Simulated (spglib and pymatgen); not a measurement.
## Mn2FeSbO6: a form to analyse

Space group P2₁/c (No. 14); a = 5.318 Å, b = 5.466 Å, c = 9.368 Å, α = γ = 90.00°, β = 124.24°

```
atom  site  symmetry       x       y       z
----  ----  --------  ------  ------  ------
Mn      4e         1  0.7360  0.4504  0.2470
Fe      2b        -1  0.5000  0.5000  0.5000
Sb      2c        -1  0.0000  0.0000  0.5000
O       4e         1  0.3703  0.6905  0.0590
O       4e         1  0.2517  0.1942  0.0662
O       4e         1  0.1275  0.5556  0.2460
```

Treat the ions as point charges Mn +2, Fe +3, Sb +5, O -2: what are the Madelung potentials and the lattice sum per formula unit?

Ewald energy -369.83 eV per Mn2FeSbO6 (-35683 kJ/mol). Potentials: Mn (4e) -23.10 V, Fe (2b) -35.96 V, Sb (2c) -50.16 V, O (4e at 0.370, 0.691, 0.059) 24.12 V, O (4e at 0.252, 0.194, 0.066) 23.97 V, O (4e at 0.127, 0.556, 0.246) 24.05 V (zero of potential: the cell average). This is the point-charge term alone, without repulsion, polarisation or covalency.

Coordinates from mp-1189105 of the Materials Project (computed, not measured). By spglib and pymatgen, symprec 0.01 Å.
